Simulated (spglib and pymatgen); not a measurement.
```cif
data_AlBaGe
_chemical_formula_sum 'Ba1 Al1 Ge1'
_space_group_name_H-M_alt 'P-6m2'
_space_group_IT_number 187
_space_group_name_Hall 'P -6 2'
_cell_length_a 4.35262
_cell_length_b 4.35262
_cell_length_c 5.22777
_cell_angle_alpha 90.000
_cell_angle_beta 90.000
_cell_angle_gamma 120.000
loop_
_atom_site_label
_atom_site_type_symbol
_atom_site_symmetry_multiplicity
_atom_site_Wyckoff_symbol
_atom_site_fract_x
_atom_site_fract_y
_atom_site_fract_z
_atom_site_occupancy
Ba1 Ba 1 a 0.00000 0.00000 0.00000 1
Al1 Al 1 f 0.66667 0.33333 0.50000 1
Ge1 Ge 1 d 0.33333 0.66667 0.50000 1
```

Task: Describe the stacking of atomic layers parallel to (110) and the surface mesh of an ideal cut.

Result: Surface mesh 5.228 Å × 7.539 Å, angle 90.0°, area 39.41 Å². The stacking repeats (up to a lateral shift) every 2.176 Å. Layers (atoms within 0.1 Å grouped), per mesh:

```json
[
 {"layer": "1", "height (Å)": "0.00", "atoms": "Al Ge Ba", "gap to next (Å)": "2.18"}
]
```

Coordinates from mp-13272 of the Materials Project (computed, not measured). Analysis: spglib and pymatgen, 0.01 Å.
